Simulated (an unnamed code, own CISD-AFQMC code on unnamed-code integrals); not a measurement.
HOS, SMILES `[O+]S` (lower singlet) (charge 1, multiplicity 1). This singlet lies 1.21 eV below the relaxed triplet at the level composite: frozen-core CCSD(T) with HF/cc-pV5Z and the correlation energy extrapolated as X^-3 from cc-pVQZ and cc-pV5Z, plus CCSDT(Q) minus CCSD(T) in cc-pVTZ // B3LYP-D3(BJ)/def2-TZVP (unnamed code).

Cartesian coordinates (Å):
```xyz
3

O      1.1428    -0.2144     0.0000
S     -0.0569     0.5771     0.0000
H     -1.0859    -0.3627     0.0000
```
Charge +1, spin multiplicity 1.

Frozen-core energies in cc-pVTZ from the unnamed code at a geometry from B3LYP-D3(BJ)/def2-TZVP; the HF reference has <S^2> = 0.00 (restricted, and unstable towards unrestricted orbitals) and the T1 diagnostic is 0.018.

| level | energy (Ha) | difference from CCSDT(Q) (mHa) |
|---|---|---|
| HF | -472.60717 | 440.24 |
| MP2 | -473.01195 | 35.46 |
| CCSD | -473.02428 | 23.13 |
| CCSD(T) | -473.04498 | 2.43 |
| CCSDT | -473.04533 | 2.08 |
| phaseless AFQMC, CISD trial (own CISD-AFQMC code on the unnamed code integrals; ±0.40 mHa) | -473.04616 | 1.25 |
| CCSDT(Q) | -473.04741 | 0.00 |
